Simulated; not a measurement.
# (KCl)2(SrS)1 [001] superlattice, started as rocksalt type: phonons and vibrational spectra

Aim: the vibrations of (KCl)2(SrS)1 [001] superlattice, started as rocksalt type, their spectra, and whether the structure is stable.

Program: an electronic-structure code. Level of theory: DFT PBEsol, scalar-relativistic, plane waves, PAW. Results are calculated unless marked as measured.

The structure was built from a prototype and need not be the compound's stable phase.

## 1. Set-up

Symmetry: I4/mmm, No. 139, tetragonal system. The conventional cell has a = 4.384 Å, b = 4.384 Å, c = 18.600 Å, α = 90.00°, β = 90.00°, γ = 90.00°. Nearest to Cl lie 1 Sr at 3.10 Å and 5 K at 3.10 Å. Nearest to K lie 1 S at 3.10 Å and 5 Cl at 3.10 Å. Nearest to S lie 2 K at 3.10 Å and 4 Sr at 3.10 Å. Nearest to Sr lie 2 Cl at 3.10 Å and 4 S at 3.10 Å. Farther neighbours and most contacts between anions are not listed.

## 2. Bringing the structure to rest

Harmonic phonons are second derivatives at a point where the forces vanish, and they are wanted at zero stress, so atoms and cell are relaxed first.

File input.yaml:

```yaml
crystal:
  lattice:
    - [3.1, 3.1, 0.0]
    - [-3.1, 3.1, 0.0]
    - [3.1, 0.0, 9.3]
  atoms:
    - { symbol: Cl, position: [0.5, 0.5, 0.0] }
    - { symbol: Cl, position: [0.833333, 0.166667, 0.333333] }
    - { symbol: K, position: [0.0, 0.0, 0.0] }
    - { symbol: K, position: [0.333333, 0.666667, 0.333333] }
    - { symbol: S, position: [0.166667, 0.833333, 0.666667] }
    - { symbol: Sr, position: [0.666667, 0.333333, 0.666667] }
kpoints:
  mp_grid: { grid: [6, 6, 6] }
hamiltonian:
  xc: pbesol
scf:
  occupations: { method: gaussian, width: 0.02 }
output:
  forces: true
  stress: true
  eigenvalues: true
  write_density: true
  write_potential: true
  elf: true
  volumetric_format: npy
relax:
  adjacent_minimum: "off"
  f_tol: 0.005
  max_steps: 80
  cell: { stress_tol: 0.05 }
```

Command:

```sh
$ dft run input.yaml --threads 8 --pin off --max-ram 14336MiB --backend cpu --events-out ev --progress --plain --runs-dir out
```

Numbers of over 12 decimals in the logs are rounded to 6 here.

Log:

```text
Warning: the atoms were moved onto the symmetric positions of the space group found under crystal.symmetry.tolerance 1.0e-5 (fractional; no operation is sought that the atoms, as they stand in a round, miss by more than twice it, and no atom is moved by as much as it), and the run uses the moved positions. Before a round's move an operation carried an atom to 8.77e-6 Å from where it should land, the largest such dist [...]
Engine: dft, x86_64-unknown-linux-gnu
Pseudopotentials: kind: paw
Pseudopotential: Cl, paw, valence charge 7, recommended cutoff 420 eV (normal), Cl.paw
Pseudopotential: K, paw, valence charge 9, recommended cutoff 420 eV (normal), K.paw
Pseudopotential: S, paw, valence charge 6, recommended cutoff 420 eV (normal), S.paw
Pseudopotential: Sr, paw, valence charge 10, recommended cutoff 420 eV (normal), Sr.paw
Functional definition: PBEsol
  exchange = pbesol_x
  correlation = pbesol_c
Crystal: 6 atoms, lattice volume = 178.746 Å³
Basis set: ecut = 420 eV, 3559 PW (Γ), exchange–correlation on 60×60×144 points (8 copies of the dense FFT grid, shifted against one another)
Bands: 30, of which v1, the nominal top of the filled ones, is band 24 counted from 1 (23 counted from 0)
Symmetry: 16 space group operations
Space group: I4/mmm (ITA 139), of the structure as read, at distance tolerance 5.6e-5 Å
k-points: 30 of 216
Non-local potential: Cl, projectors of the file, l = 0: 2, l = 1: 2, l = 2: 2
Non-local potential: K, projectors of the file, l = 0: 3, l = 1: 2, l = 2: 2
Non-local potential: S, projectors of the file, l = 0: 2, l = 1: 2, l = 2: 2
Non-local potential: Sr, projectors of the file, l = 0: 3, l = 1: 2, l = 2: 2
PAW form: soft (Blöchl's): semilocal exchange-correlation on the pseudo side does not see the compensation charge
PAW frozen core: Cl, regenerated for the run's functional, and the local potential with it (the file was generated under x = pbe(κ = 0.804, μ = 0.219515), c = pbe(β = 0.066725))
PAW frozen core: K, regenerated for the run's functional, and the local potential with it (the file was generated under x = pbe(κ = 0.804, μ = 0.219515), c = pbe(β = 0.066725))
PAW frozen core: S, regenerated for the run's functional, and the local potential with it (the file was generated under x = pbe(κ = 0.804, μ = 0.219515), c = pbe(β = 0.066725))
PAW frozen core: Sr, regenerated for the run's functional, and the local potential with it (the file was generated under x = pbe(κ = 0.804, μ = 0.219515), c = pbe(β = 0.066725))
PAW one-centre angular grid: Cl, 110 points (default); XC on 64 Gauss nodes
PAW one-centre angular grid: K, 110 points (default); XC on 64 Gauss nodes
PAW one-centre angular grid: S, 110 points (default); XC on 64 Gauss nodes
PAW one-centre angular grid: Sr, 110 points (default); XC on 64 Gauss nodes
Initial density: superposition of atomic densities (neutral atoms: chi_scale 0, normalization atom), corrected by the library's trained network
Initial wavefunctions: pseudopotential atomic-orbital guess
Functional: x = pbesol(κ = 0.804, μ = 0.123457), c = pbesol(β = 0.046)
SCF iter   1: F=—  HF=-9542.583566 eV  |F-HF|=—  |Δ(HF+E_count)|=         —  Δρ=3.58e-3  dr2=3.71e-2  ethr=1.77e-3  ⟨swp⟩=12.4  Hψ=5532  notcnv=0
preconditioner: auto → Resta (q_TF=auto, 2.191 Å⁻¹)  ε∞=2.7  [insulator: Δε(μ)=2.997 eV  Ē_g=13.646 eV  σ=0.020 eV  W_gap=1.00  n_scr=34 (ndim 8)  ℏωp=18.0 eV  f_vac=0.039  D(μ)=0.00/eV (n_scr^D=0)  ε∞_Penn≈2.7]
SCF iter   2: F=—  HF=-9542.573244 eV  |F-HF|=—  |Δ(HF+E_count)|=   1.03e-2  Δρ=1.26e-3  dr2=4.19e-3  ethr=7.73e-5  ⟨swp⟩=3.2  Hψ=1796  notcnv=0  defer=48
SCF iter   3: F=—  HF=-9542.572456 eV  |F-HF|=—  |Δ(HF+E_count)|=   7.88e-4  Δρ=4.17e-4  dr2=3.20e-4  ethr=8.73e-6  ⟨swp⟩=2.6  Hψ=1378  notcnv=0  defer=48
SCF iter   4: F=—  HF=-9542.572523 eV  |F-HF|=—  |Δ(HF+E_count)|=   6.74e-5  Δρ=7.59e-5  dr2=1.74e-5  ethr=6.66e-7  ⟨swp⟩=2.1  Hψ=1180  notcnv=0  defer=48
SCF iter   5: F=—  HF=-9542.572564 eV  |F-HF|=—  |Δ(HF+E_count)|=   4.05e-5  Δρ=2.83e-5  dr2=1.54e-6  ethr=3.62e-8  ⟨swp⟩=2.0  Hψ=1423  notcnv=0  defer=48
SCF iter   6: F=-9542.572566 eV  HF=-9542.572566 eV  |F-HF|=5.80e-8  |Δ(HF+E_count)|=   2.32e-6  Δρ=6.30e-6  dr2=8.36e-8  ethr=2.08e-10  ⟨swp⟩=14.3  Hψ=8131  notcnv=0
SCF 1 converged in 6 iterations: F = -9542.572566 eV  dr2 = 8.36e-8
  greatest PAW one-centre occupation: 0.987 electrons in one spin orbital (limit 2), on the K atom at site 3 (counted from 0), in its partial waves of l = 0
relax step   1: F+E_penalty+E_count = -9542.57256622 eV  Δ(F+E_penalty+E_count) = +0.000e0 eV  max|allowed force component| = 2.353e-1 eV/Å  Δτ_max = 0.0000 Å  P = -1.370 GPa  Ω = 178.746 Å³  (6 SCF iters, dr2 threshold 1.00e-7 eV, accepted)
Crystal: 6 atoms, lattice volume = 170.872 Å³
Basis set: ecut = 420 eV, 3327 PW (Γ), exchange–correlation on 60×60×144 points (8 copies of the dense FFT grid, shifted against one another)
Initial density: handed on by an earlier stage of this run
Initial wavefunctions: those handed on with the density
iter 1 solved again at ethr=4.71e-5 eV; its pass at ethr=3.10e-3 eV (dr2=2.26e-2 eV) is discarded
SCF iter   1: F=—  HF=-9542.642360 eV  |F-HF|=—  |Δ(HF+E_count)|=         —  Δρ=3.10e-3  dr2=2.34e-2  ethr=4.71e-5  ⟨swp⟩=2.7  Hψ=5268  notcnv=0
preconditioner: auto → Resta (q_TF=auto, 2.208 Å⁻¹)  ε∞=2.8  [insulator: Δε(μ)=3.001 eV  Ē_g=13.784 eV  σ=0.020 eV  W_gap=1.00  n_scr=34 (ndim 8)  ℏωp=18.4 eV  f_vac=0.024  D(μ)=0.00/eV (n_scr^D=0)  ε∞_Penn≈2.8]
SCF iter   2: F=—  HF=-9542.635417 eV  |F-HF|=—  |Δ(HF+E_count)|=   6.94e-3  Δρ=1.31e-3  dr2=4.41e-3  ethr=4.71e-5  ⟨swp⟩=3.0  Hψ=1479  notcnv=0
SCF iter   3: F=—  HF=-9542.633966 eV  |F-HF|=—  |Δ(HF+E_count)|=   1.45e-3  Δρ=4.03e-4  dr2=5.49e-4  ethr=9.18e-6  ⟨swp⟩=3.0  Hψ=1455  notcnv=0
SCF iter   4: F=—  HF=-9542.633888 eV  |F-HF|=—  |Δ(HF+E_count)|=   7.78e-5  Δρ=8.48e-5  dr2=1.39e-5  ethr=1.14e-6  ⟨swp⟩=2.0  Hψ=1542  notcnv=0
SCF iter   5: F=—  HF=-9542.633896 eV  |F-HF|=—  |Δ(HF+E_count)|=   7.80e-6  Δρ=2.85e-5  dr2=1.46e-6  ethr=2.90e-8  ⟨swp⟩=2.0  Hψ=1418  notcnv=0
SCF iter   6: F=-9542.633897 eV  HF=-9542.633897 eV  |F-HF|=9.80e-8  |Δ(HF+E_count)|=   9.32e-7  Δρ=6.16e-6  dr2=5.81e-8  ethr=1.25e-9  ⟨swp⟩=13.6  Hψ=7644  notcnv=0
SCF 2 converged in 6 iterations: F = -9542.633897 eV  dr2 = 5.81e-8
relax step   2: F+E_penalty+E_count = -9542.63389684 eV  Δ(F+E_penalty+E_count) = -6.133e-2 eV  max|allowed force component| = 5.041e-2 eV/Å  Δτ_max = 0.0784 Å  P = -0.063 GPa  Ω = 170.872 Å³  energy of the carried Pulay correction = +6.641e-5 eV  (6 SCF iters, dr2 threshold 6.00e-7 eV, accepted)
Crystal: 6 atoms, lattice volume = 170.442 Å³
Basis set: ecut = 420 eV, 3303 PW (Γ), exchange–correlation on 60×60×144 points (8 copies of the dense FFT grid, shifted against one another)
iter 1 solved again at ethr=7.89e-6 eV; its pass at ethr=3.10e-3 eV (dr2=3.79e-3 eV) is discarded
SCF iter   1: F=—  HF=-9542.637474 eV  |F-HF|=—  |Δ(HF+E_count)|=         —  Δρ=1.05e-3  dr2=4.19e-3  ethr=7.89e-6  ⟨swp⟩=2.4  Hψ=5141  notcnv=0
preconditioner: auto → Resta (q_TF=auto, 2.209 Å⁻¹)  ε∞=2.8  [insulator: Δε(μ)=3.011 eV  Ē_g=13.812 eV  σ=0.020 eV  W_gap=1.00  n_scr=34 (ndim 8)  ℏωp=18.4 eV  f_vac=0.032  D(μ)=0.00/eV (n_scr^D=0)  ε∞_Penn≈2.8]
SCF iter   2: F=—  HF=-9542.636266 eV  |F-HF|=—  |Δ(HF+E_count)|=   1.21e-3  Δρ=3.10e-4  dr2=3.18e-4  ethr=7.89e-6  ⟨swp⟩=2.0  Hψ=1449  notcnv=0
SCF iter   3: F=—  HF=-9542.636185 eV  |F-HF|=—  |Δ(HF+E_count)|=   8.12e-5  Δρ=1.18e-4  dr2=2.38e-5  ethr=6.62e-7  ⟨swp⟩=2.0  Hψ=1256  notcnv=0
SCF iter   4: F=—  HF=-9542.636216 eV  |F-HF|=—  |Δ(HF+E_count)|=   3.07e-5  Δρ=1.52e-5  dr2=4.52e-7  ethr=4.96e-8  ⟨swp⟩=2.8  Hψ=1720  notcnv=0
SCF iter   5: F=-9542.636216 eV  HF=-9542.636216 eV  |F-HF|=5.60e-10  |Δ(HF+E_count)|=   3.04e-7  Δρ=4.82e-6  dr2=5.84e-8  ethr=3.52e-10  ⟨swp⟩=12.5  Hψ=7145  notcnv=0
SCF 3 converged in 5 iterations: F = -9542.636216 eV  dr2 = 5.84e-8
relax step   3: F+E_penalty+E_count = -9542.63621619 eV  Δ(F+E_penalty+E_count) = -2.319e-3 eV  max|allowed force component| = 7.494e-3 eV/Å  Δτ_max = 0.0211 Å  P = +0.062 GPa  Ω = 170.442 Å³  energy of the carried Pulay correction = +7.012e-5 eV  (5 SCF iters, dr2 threshold 1.69e-7 eV, accepted)
[...]
relax step   4: F+E_penalty+E_count = -9542.63651922 eV  Δ(F+E_penalty+E_count) = -3.030e-4 eV  max|allowed force component| = 4.546e-3 eV/Å  Δτ_max = 0.0035 Å  P = +0.013 GPa  Ω = 170.812 Å³  energy of the carried Pulay correction = +6.693e-5 eV  (5 SCF iters, dr2 threshold 8.44e-8 eV, accepted)
[...]
relax step   5: F+E_penalty+E_count = -9542.63655173 eV  Δ(F+E_penalty+E_count) = -3.251e-5 eV  max|allowed force component| = 1.620e-3 eV/Å  Δτ_max = 0.0014 Å  P = -0.001 GPa  Ω = 170.915 Å³  energy of the carried Pulay correction = +6.604e-5 eV  (5 SCF iters, dr2 threshold 7.73e-9 eV, accepted)
Initial wavefunctions: pseudopotential atomic-orbital guess (no wavefunctions were taken with the density)
iter 1 solved again at ethr=8.20e-7 eV; its pass at ethr=3.10e-3 eV (dr2=3.94e-4 eV) is discarded
SCF iter   1: F=—  HF=-9542.636464 eV  |F-HF|=—  |Δ(HF+E_count)|=         —  Δρ=9.22e-6  dr2=1.78e-8  ethr=8.20e-7  ⟨swp⟩=3.3  Hψ=8255  notcnv=0
eigensolver tolerance schedule: the retry pair's looser diagonalisation over-reported the residual by 22055.99 of it (diagonalisation noise at an unbounded share of the residual, at the tolerance the schedule requests for it); recorded, not acted on — ethr = c·dr2/N_el stays at c = 1.0e-1
preconditioner: auto → Resta (q_TF=auto, 2.208 Å⁻¹)  ε∞=2.8  [insulator: Δε(μ)=3.005 eV  Ē_g=13.808 eV  σ=0.020 eV  W_gap=1.00  n_scr=34 (ndim 8)  ℏωp=18.4 eV  f_vac=0.032  D(μ)=0.00/eV (n_scr^D=0)  ε∞_Penn≈2.8]
SCF iter   2: F=—  HF=-9542.636494 eV  |F-HF|=—  |Δ(HF+E_count)|=   2.93e-5  Δρ=5.01e-6  dr2=8.33e-9  ethr=3.72e-11  ⟨swp⟩=4.0  Hψ=2644  notcnv=0
SCF iter   3: F=—  HF=-9542.636494 eV  |F-HF|=—  |Δ(HF+E_count)|=   1.69e-8  Δρ=2.09e-6  dr2=1.04e-9  ethr=1.74e-11  ⟨swp⟩=2.0  Hψ=1620  notcnv=0
SCF iter   4: F=—  HF=-9542.636494 eV  |F-HF|=—  |Δ(HF+E_count)|=   4.40e-9  Δρ=3.68e-7  dr2=6.30e-11  ethr=2.17e-12  ⟨swp⟩=2.0  Hψ=1620  notcnv=0
SCF iter   5: F=-9542.636494 eV  HF=-9542.636494 eV  |F-HF|=1.82e-12  |Δ(HF+E_count)|=  1.40e-10  Δρ=1.19e-7  dr2=1.92e-11  ethr=1.00e-12  ⟨swp⟩=7.6  Hψ=4514  notcnv=0
SCF 6 converged in 5 iterations: F = -9542.636494 eV  dr2 = 1.92e-11
relax step   6: F+E_penalty+E_count = -9542.63649369 eV  Δ(F+E_penalty+E_count) = +5.804e-5 eV  max|allowed force component| = 1.612e-3 eV/Å  Δτ_max = 0.0000 Å  P = -0.001 GPa  Ω = 170.915 Å³  stress off target by 3.38e-3 GPa  SCF on the basis re-selected at this cell (its energy is not comparable with the rows above)  (5 SCF iters)
basis re-selected at this cell: Δ(F+E_penalty+E_count) = +5.804e-5 eV, ΔP = -0.000 GPa vs the last step (what re-selecting the basis moved, of the pressure what is left beyond the Pulay correction that the steps carried, after the strain that the cell walked since its last selection, with what the two solves' SCF thresholds leave and, on support functions, any second-order correction that the steps lacked; it is no m [...]
SCF converged after 5 iterations
Free energy (F): -9542.636494 eV
Harris-Foulkes:  -9542.636494 eV  (|F-HF|=1.82e-12)
Internal energy: -9542.636494 eV  (E = F + TS)
E sigma→0 (E₀):  -9542.636494 eV
Fermi energy:    5.715299 eV
--- Per-component energies (eV) ---
  E_band       = -344.431287
  E_kinetic    = 1184.001537
  E_local      = -2365.312635  (includes V_loc(G=0)·N_el)
  E_nonlocal   = 316.705172
  E_hartree    = 721.193324
  E_xc         = -748.973305
  E_vxc        = -822.007572  (∫ρ·V_xc dr)
  E_paw        = -6036.047898  (= ΣΔE_a)
  E_vpaw       = -100.204704  (= ΣTr[D̂ρ^β])
  E_aug_tail   = 0.000180  (compensation charges beyond the density's cutoff)
  E_ewald      = -2614.771801
  E_core_change = 0.568931  (= ΣΔE_core)
  E_smearing   = -0.000000  (= −TS)
  E_closure    = 0.000000  (closes the sum)
  Σ components = -9542.636494   (vs F -9542.636494, Δ=0.00e0)
--- Forces (eV/Å), atoms counted from 1 ---
  atom   1  Cl    -0.00000000    -0.00000000     0.00161248
  atom   2  Cl    -0.00000000    -0.00000000    -0.00161248
  atom   3  K      0.00000000     0.00000000    -0.00016257
  atom   4  K      0.00000000     0.00000000     0.00016257
  atom   5  S      0.00000000     0.00000000     0.00000000
  atom   6  Sr     0.00000000     0.00000000     0.00000000
  max |Σ_I F_I| component: 4.34e-19 eV/Å
--- Stress (GPa, compression-positive) ---
       -0.003375       0.000000       0.000000
       -0.000000      -0.003375       0.000000
        0.000000       0.000000       0.002506
  P = ⅓ Tr σ = -0.0014 GPa (-0.014 kbar)
--- Band table (eV; the first three rows and the last of 30) ---
  k-point 0: bands = [... 20 lower, 1.7374, 3.6794, 4.2126, 4.2126, 7.2601, 7.2821, 8.5928, 9.2904, ... 2 higher]
  k-point 1: bands = [... 20 lower, 1.7337, 3.6333, 4.2113, 4.2113, 7.2490, 7.4241, 8.6566, 9.0755, ... 2 higher]
  k-point 2: bands = [... 20 lower, 1.7251, 3.5485, 4.2086, 4.2086, 7.2279, 7.7813, 8.6764, 8.8169, ... 2 higher]
  k-point 29: bands = [... 20 lower, 1.3857, 3.4401, 3.4515, 3.9122, 7.6035, 7.8244, 9.3261, 9.8865, ... 2 higher]
--- Relaxed structure (5 steps of the walk, 5 accepted, 1 SCFs on fresh bases) ---
  F+E_penalty+E_count = -9542.63649369 eV   max|allowed force component| = 1.612e-3 eV/Å   (the final SCF, on the basis selected at the relaxed cell)
  cell:  # Å, volume = 170.9152 Å³
    - [3.032393, 3.032393, 0.0]
    - [-3.032393, 3.032393, 0.0]
    - [3.032393, 0, 9.293508]
  atoms:
    - { symbol: Cl, position: [0.504367, 0.495633, -0.0087349] }
    - { symbol: Cl, position: [0.828966, 0.171034, 0.342068] }
    - { symbol: K, position: [0.000895106, -0.000895106, -0.00179021] }
    - { symbol: K, position: [0.332438, 0.667562, 0.335124] }
    - { symbol: S, position: [0.166667, 0.833333, 0.666667] }
    - { symbol: Sr, position: [0.666667, 0.333333, 0.666667] }
```

Wall time 7.5 s (8 threads of Intel Xeon Platinum 8488C (Sapphire Rapids), shared host); peak memory 0.76 GiB; 45 s of CPU time.

The steps of the relaxation:

| step | energy less that of the first step (eV) | largest force component (eV/Å) | pressure (GPa) | volume (Å³) |
| --- | --- | --- | --- | --- |
| 1 | 0.0000 | 0.2353 | -1.37 | 178.75 |
| 2 | -0.0613 | 0.0504 | -0.06 | 170.87 |
| 3 | -0.0637 | 0.0075 | 0.06 | 170.44 |
| 4 | -0.0640 | 0.0045 | 0.01 | 170.81 |
| 5 | -0.0640 | 0.0016 | 0.00 | 170.92 |
| 6* | -0.0639 | 0.0016 | 0.00 | 170.92 |

Relaxation steps marked * repeat the geometry before them on a plane-wave basis chosen anew for their cell, so energy and pressure can jump there.

Forces are held to the 16 operations that the run works with; a distortion that breaks them can't arise in this run.

| conventional cell, symmetrised | before | after | change |
| --- | --- | --- | --- |
| a (Å) | 4.384 | 4.288 | -2.2 % |
| b (Å) | 4.384 | 4.288 | -2.2 % |
| c (Å) | 18.600 | 18.587 | -0.1 % |
| volume (Å³/atom) | 29.79 | 28.49 | -4.4 % |

The atoms that moved most (Å, as changes of fractional coordinates times the final cell):

| atom | dx | dy | dz | length |
| --- | --- | --- | --- | --- |
| Cl2 | 0.000 | 0.000 | 0.081 | 0.081 |
| Cl1 | 0.000 | 0.000 | -0.081 | 0.081 |
| K4 | 0.000 | 0.000 | 0.017 | 0.017 |
| K3 | 0.000 | 0.000 | -0.017 | 0.017 |

This step gave:

```yaml
pressure: -0.001415 GPa
gap_on_the_k_mesh: 3.005 eV
volume_per_atom: 28.49 Å³
direct_gap_on_mesh: 3.011 eV
```

ELF in the ac plane of the conventional cell at fractional y = 0.000, with atoms of Cl and K and S and Sr within 0.2 Å of it. It is the smooth field of the valence electrons, not physical close to the nuclei.

Values, 24 rows by 14 columns, each cell a mean:
```
0.60 0.76 0.78 0.49 0.12 0.03 0.05 0.06 0.04 0.05 0.26 0.66 0.80 0.68
0.35 0.29 0.18 0.07 0.03 0.02 0.03 0.03 0.03 0.02 0.04 0.12 0.24 0.33
0.75 0.73 0.66 0.52 0.31 0.10 0.02 0.01 0.04 0.18 0.41 0.60 0.70 0.74
0.53 0.74 0.85 0.82 0.65 0.30 0.05 0.02 0.13 0.47 0.75 0.85 0.83 0.64
0.75 0.83 0.85 0.79 0.60 0.26 0.04 0.02 0.11 0.43 0.71 0.83 0.85 0.79
0.48 0.46 0.41 0.31 0.18 0.06 0.01 0.01 0.03 0.11 0.25 0.36 0.43 0.47
0.46 0.40 0.28 0.12 0.02 0.01 0.01 0.01 0.01 0.01 0.05 0.19 0.34 0.44
0.75 0.83 0.82 0.58 0.17 0.02 0.01 0.01 0.01 0.05 0.34 0.74 0.85 0.80
0.79 0.83 0.78 0.49 0.12 0.02 0.01 0.01 0.01 0.04 0.27 0.65 0.82 0.82
0.31 0.26 0.17 0.09 0.05 0.02 0.02 0.01 0.02 0.03 0.06 0.13 0.22 0.29
0.74 0.73 0.70 0.62 0.47 0.23 0.07 0.05 0.13 0.34 0.55 0.66 0.72 0.74
0.36 0.61 0.83 0.83 0.71 0.43 0.13 0.08 0.25 0.58 0.78 0.85 0.77 0.47
0.53 0.71 0.84 0.82 0.69 0.41 0.13 0.07 0.23 0.55 0.76 0.84 0.80 0.61
0.59 0.58 0.55 0.48 0.35 0.17 0.05 0.04 0.10 0.26 0.42 0.52 0.57 0.59
0.44 0.39 0.26 0.11 0.03 0.01 0.01 0.01 0.01 0.02 0.05 0.17 0.32 0.42
0.75 0.83 0.82 0.57 0.16 0.02 0.01 0.01 0.01 0.05 0.33 0.73 0.85 0.79
0.81 0.84 0.78 0.51 0.13 0.02 0.01 0.01 0.01 0.04 0.28 0.66 0.83 0.83
0.29 0.25 0.16 0.06 0.02 0.01 0.01 0.01 0.01 0.01 0.03 0.10 0.21 0.28
0.65 0.63 0.57 0.46 0.29 0.10 0.02 0.01 0.04 0.18 0.37 0.52 0.60 0.64
0.63 0.78 0.86 0.81 0.64 0.29 0.05 0.02 0.13 0.47 0.74 0.85 0.84 0.71
0.65 0.79 0.85 0.80 0.61 0.27 0.04 0.02 0.12 0.44 0.72 0.84 0.84 0.71
0.60 0.57 0.51 0.38 0.20 0.06 0.02 0.01 0.03 0.12 0.29 0.45 0.54 0.59
0.48 0.43 0.29 0.11 0.03 0.02 0.04 0.04 0.03 0.02 0.05 0.19 0.36 0.46
0.45 0.70 0.81 0.57 0.15 0.04 0.05 0.06 0.04 0.06 0.32 0.73 0.81 0.57
```
Columns run along a (4.3 Å), rows up along c (18.6 Å), edges of the conventional cell, whose origin can differ from the input's. Atoms in or near the plane, at fractional coordinates: Cl at (0.00, 0.16), Cl at (0.00, 0.84), K at (0.00, 0.67), K at (0.00, 0.33), S at (0.00, 0.50), Sr at (0.00, 0.00).

Electrostatic potential energy in the ac plane of the conventional cell at fractional y = 0.000, with atoms of Cl and K and S and Sr within 0.2 Å of it. With pseudopotentials it is smooth inside the atoms' cores, unlike the true potential.

Ten even steps from '0' (-47 eV) to '9' (9 eV), each cell a mean:
```
01478999998620
88899999999988
78999999999987
01589999999730
24799999999853
99999999999999
88999999999988
12589999998731
23689999999742
89999999999999
88999999999998
33589999999743
44699999999854
99999999999999
78999999999988
12589999998731
23689999999752
89999999999999
89999999999999
12699999999841
12699999999841
89999999999998
67899999999887
00378999998510
```
Columns run along a (4.3 Å; values clipped at the 3rd and 97th percentile), rows up along c (18.6 Å), edges of the conventional cell, whose origin can differ from the input's. Atoms in or near the plane, at fractional coordinates: Cl at (0.00, 0.16), Cl at (0.00, 0.84), K at (0.00, 0.67), K at (0.00, 0.33), S at (0.00, 0.50), Sr at (0.00, 0.00).

[end of part 1 of 3]

[Logs are printed without paths, hosts, clocks, repeated set-up lines and the standing remarks that a program may print on its own settings, such as how far it seeks lower states.]

[Hosts, paths, dates, database ids (printed as entryN), source tags and the programs' standing remarks are cut or masked in the printed files.]
